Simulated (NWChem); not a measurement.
Isomers of C3H6Si, each optimised at B3LYP/6-31G* with NWChem, gas phase unless a solvent is named. Pople sets run with spherical d functions. Relative energies count from the lowest isomer at each level and are electronic, without zero-point energy, on those geometries.

A: C=C=C[SiH3]
B: C([SiH3])C#C
C: [SiH3]C#CC

Task: Which isomer is lowest, and do the levels agree? Levels: B3LYP/6-31G*; PBE/def2-TZVP; B3LYP/def2-TZVP; r2SCAN/def2-TZVP; Hartree-Fock/def2-TZVP; CAM-B3LYP/def2-TZVP; PW6B95/def2-TZVP.

Result: All put C lowest.
| quantity | A | B | C |
|---|---|---|---|
| relative energy, B3LYP/6-31G* (kcal/mol) | 6.0 | 14.0 | 0.0 |
| relative energy, PBE/def2-TZVP (kcal/mol) | 3.9 | 11.3 | 0.0 |
| relative energy, B3LYP/def2-TZVP (kcal/mol) | 5.5 | 11.9 | 0.0 |
| relative energy, r2SCAN/def2-TZVP (kcal/mol) | 4.7 | 11.8 | 0.0 |
| relative energy, Hartree-Fock/def2-TZVP (kcal/mol) | 9.1 | 12.4 | 0.0 |
| relative energy, CAM-B3LYP/def2-TZVP (kcal/mol) | 6.3 | 11.4 | 0.0 |
| relative energy, PW6B95/def2-TZVP (kcal/mol) | 5.6 | 11.5 | 0.0 |
